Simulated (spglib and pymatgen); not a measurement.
Simulated powder pattern, Cu Kα1, λ = 1.54056 Å (kinematic, ideal powder, no thermal factors, no anomalous dispersion; the 14 strongest lines at most, above 1 %, up to 2θ = 90°):

```tsv
2θ (°)	I/Imax (%)
12.80	21
20.22	13
29.37	18
31.59	43
31.93	14
32.38	38
32.98	100
35.41	53
38.09	69
38.47	60
43.23	17
51.32	18
53.68	13
54.56	17
```

### Question
Which structure gives this pattern?
A. Y3Pd2, R-3, hexagonal axes (No. 148), a = b = 8.7750 Å, c = 16.5770 Å, α = β = 90.00°, γ = 120.00°
B. Y5Ge3, P6₃/mcm (No. 193), a = b = 8.4932 Å, c = 6.4454 Å, α = β = 90.00°, γ = 120.00°
C. Y3Ge5, Fdd2 (No. 43), a = 5.7688 Å, b = 17.3692 Å, c = 13.7398 Å, α = β = γ = 90.00°
D. Y3Pd4, R-3, hexagonal axes (No. 148), a = b = 13.2142 Å, c = 5.7294 Å, α = β = 90.00°, γ = 120.00°

### Answer
A, Y3Pd2, R-3, hexagonal axes (No. 148), a = b = 8.7750 Å, c = 16.5770 Å, α = β = 90.00°, γ = 120.00°

Other candidates: Y5Ge3, DFT-relaxed, Materials Project mp-17751; Y3Pd4, DFT-relaxed, Materials Project mp-1104019; Y3Ge5, DFT-relaxed, Materials Project mp-17118.

Coordinates from mp-1104388 of the Materials Project (computed, not measured). By spglib and pymatgen, symprec 0.01 Å.
